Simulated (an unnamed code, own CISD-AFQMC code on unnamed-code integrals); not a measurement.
H4BNSi, SMILES `B[Si]N` (excited triplet) (charge 0, multiplicity 3). This triplet is an excited state, 0.72 eV above the relaxed singlet at the level frozen-core CCSD(T)/cc-pVTZ // PBE0-D3(BJ)/def2-TZVP (unnamed code).

Cartesian coordinates (Å):
SMILES: [Si](N)B
```xyz
7

B     -1.5843    -0.1771     0.0920
Si     0.1934    -0.5658     0.7070
N      1.5613     0.1256    -0.0301
H     -1.6481     0.5804    -0.8364
H     -2.5307    -0.6719     0.6190
H      2.5078    -0.0513     0.2606
H      1.5006     0.7601    -0.8121
```
Charge 0, spin multiplicity 3.

Frozen-core correlation energies in cc-pVDZ at a geometry from PBE0-D3(BJ)/def2-TZVP, on an HF energy of -370.33134 Ha (<S^2> = 2.01). Wave-function levels are from the unnamed code, the walk from an own CISD-AFQMC code on the unnamed code integrals (time step 0.005/Ha, trial state from CCSD amplitudes, largest double 0.06).

| level | correlation energy (mHa) |
|---|---|
| MP2 | -324.9 |
| CCSD | -365.1 |
| CCSD(T) | -376.1 |

**Question.** What correlation energy does phaseless AFQMC give, and where does it lie among these levels?

**Answer.** -378.1 ± 0.4 mHa (one standard error). AFQMC minus each level: MP2 -53.2 mHa, CCSD -13.0 mHa, CCSD(T) -2.1 mHa.
